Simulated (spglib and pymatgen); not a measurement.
```cif
data_F4Na12O16W4
_chemical_formula_sum 'Na12 W4 O16 F4'
_space_group_name_H-M_alt 'Pnma'
_space_group_IT_number 62
_space_group_name_Hall '-P 2ac 2n'
_cell_length_a 5.71498
_cell_length_b 7.65141
_cell_length_c 13.08384
_cell_angle_alpha 90.000
_cell_angle_beta 90.000
_cell_angle_gamma 90.000
loop_
_atom_site_label
_atom_site_type_symbol
_atom_site_symmetry_multiplicity
_atom_site_Wyckoff_symbol
_atom_site_fract_x
_atom_site_fract_y
_atom_site_fract_z
_atom_site_occupancy
Na1 Na 8 d 0.22528 0.54166 0.18022 1
Na2 Na 4 c 0.22360 0.25000 0.89231 1
W1 W 4 c 0.21160 0.25000 0.41571 1
O1 O 8 d 0.31368 0.05645 0.34877 1
O2 O 4 c 0.17359 0.75000 0.04504 1
O3 O 4 c 0.39246 0.25000 0.07937 1
F1 F 4 c 0.00254 0.25000 0.73041 1
```

Question: List the strongest reflections for Mo Kα radiation (λ = 0.71073 Å).

Answer: Simulated powder pattern, Mo Kα, λ = 0.71073 Å (kinematic, ideal powder, no thermal factors, no anomalous dispersion; the 30 strongest lines at most, above 1 %, up to 2θ = 45°):

```tsv
2θ (°)	d (Å)	I/Imax (%)	hkl
6.17	6.605	18	(011)
6.23	6.542	8.1	(002)
9.43	4.322	100	(111)
9.47	4.304	51	(102)
10.66	3.826	31	(020)
10.76	3.789	59	(013)
10.87	3.751	7.9	(112)
12.35	3.302	21	(022)
12.47	3.271	11	(004)
14.28	2.859	48	(122)
14.29	2.857	24	(200)
14.38	2.839	22	(104)
15.58	2.623	8.1	(211)
17.83	2.293	11	(131)
17.92	2.281	13	(213)
17.94	2.280	12	(124)
18.00	2.272	12	(115)
18.58	2.202	12	(033)
18.93	2.161	16	(222)
19.01	2.152	8.0	(204)
21.41	1.913	12	(040)
21.62	1.894	22	(026)
23.46	1.748	10	(142)
23.57	1.740	10	(135)
23.70	1.730	8.7	(117)
24.87	1.650	11	(322)
25.89	1.586	9.1	(144)
26.01	1.579	14	(226)
28.00	1.469	8.0	(151)
28.29	1.454	8.7	(128)
```

Coordinates from mp-555842 of the Materials Project (computed, not measured). (spglib and pymatgen; tolerance 0.01 Å.)
